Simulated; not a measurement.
AlF, charge -1, sextet, at a GFN2-xTB geometry of the parent state (such geometries of metal compounds can be far from the true shape) (a state made from the parent by changing its charge; the spin is typed, not shown lowest) (a gas-phase anion, which may not be bound at this level); B3LYP/aug-cc-pVDZ.

The program was given this input:
Input for the program:
```yaml
crystal:
  periodic: [false, false, false]
  atoms:
    - {symbol: Al, position_ang: [-0.00000000, -0.00000000, -0.78722816]}
    - {symbol: F, position_ang: [0.00000000, 0.00000000, 1.13710734]}
basis:
  gaussian:
    orbitals: aug-cc-pVDZ
hamiltonian:
  xc: b3lyp
total_charge: -1
magnetization: {spin_polarized: false, initial_magnetization: 5}
```

Problem. What does the program print? Leave out banner, timings and long lists.

Solution. 
```
Functional definition: B3LYP
482 factors; integrals over basis functions are off by at most 5.3e-4 eV
mean field evaluation 1: about -9237.9930 eV, gradient 1.4e2 eV
mean field evaluation 2: about -9238.1399 eV, gradient 1.4e2 eV
mean field evaluation 4: about -9303.5627 eV, gradient 2.0e1 eV
mean field evaluation 8: about -9305.4158 eV, gradient 1.3e0 eV
mean field evaluation 16: about -9305.5525 eV, gradient 5.7e-3 eV
mean field evaluation 32: about -9259.9832 eV, gradient 1.3e2 eV
mean field evaluation 64: about -9296.8232 eV, gradient 5.5e1 eV
mean field evaluation 96: about -9305.5525 eV, gradient 2.1e-2 eV
mean field evaluation 128: about -9304.5582 eV, gradient 1.2e-1 eV
mean field evaluation 160: about -9304.5754 eV, gradient 2.2e-1 eV
mean field evaluation 192: about -9304.7750 eV, gradient 1.3e0 eV
mean field evaluation 224: about -9291.9267 eV, gradient 3.5e1 eV
mean field evaluation 256: about -9304.4410 eV, gradient 3.8e0 eV
mean field -9305.55252789 eV, -341.9727478701 hartree, gradient 4.7e-5 eV, S^2 8.750000; 20 other end points of the search recorded, 0 dependent functions left out
reference -9305.55270342 eV, -341.9727543203 hartree; 14, 9 occupied and 36, 41 virtual orbitals, 482 factors
Total energy: -9305.55270342 eV, -341.9727543203 hartree
```
